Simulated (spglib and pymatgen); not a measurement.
## Rb₆HgSe₄ in P6₃mc

Space group P6₃mc (No. 186); a = b = 10.783 Å, c = 8.302 Å, α = β = 90.00°, γ = 120.00°

```tsv
atom	site	symmetry	x	y	z
Rb	6c	.m.	0.1491	0.2981	0.2050
Rb	6c	.m.	0.5268	0.0536	0.3788
Hg	2b	3m.	0.6667	0.3333	0.0002
Se	2b	3m.	0.3333	0.6667	0.1663
Se	6c	.m.	0.3863	0.1932	0.1007
```

**Question.** How many optical modes are there at Γ, of which symmetry, and which show in IR and Raman spectra?

**Answer.** Point group 6mm, 22 atoms in the primitive cell, 66 modes. Γ = 8A1 + 3A2 + 8B1 + 3B2 + 11E1 + 11E2. Acoustic: A1 + E1. IR active: 7A1 + 10E1. Raman active: 7A1 + 10E1 + 11E2. Silent: 3A2 + 8B1 + 3B2. (Labels as in phonopy's character tables, standard setting.)

Coordinates from mp-1190907 of the Materials Project (computed, not measured). By spglib and pymatgen, symprec 0.01 Å.
